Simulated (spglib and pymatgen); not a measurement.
## CePIr: one structure

Data:

```xyz
6
Lattice="-2.0207 2.0207 7.1521 2.0207 -2.0207 7.1521 2.0207 2.0207 -7.1521" Properties=species:S:1:pos:R:3 pbc="T T T"
Ce     0.0000     0.0000     7.1525
Ce     2.0207     0.0000     3.5765
P      0.0000     0.0000    13.1562
P      0.0000     2.0207     2.4280
Ir     0.0000     2.0207     4.8028
Ir     0.0000     0.0000     1.2267
```

**Question.** What is the symmetry of this crystal? Give space group, standard cell and sites.

**Answer.** Tetragonal, point group 4mm, Pearson symbol tI12; the primitive cell holds 6 atoms. Sites, in one of the equivalent choices of origin:

Space group I4₁md (No. 109); a = b = 4.0414 Å, c = 14.3042 Å, α = β = γ = 90.00°

| atom | site | symmetry | x | y | z |
|---|---|---|---|---|---|
| Ce | 4a | 2mm. | 0.0000 | 0.0000 | 0.2500 |
| P | 4a | 2mm. | 0.0000 | 0.0000 | 0.6697 |
| Ir | 4a | 2mm. | 0.0000 | 0.0000 | 0.8358 |

Coordinates from mp-12920 of the Materials Project (computed, not measured). Analysis: spglib and pymatgen, 0.01 Å.
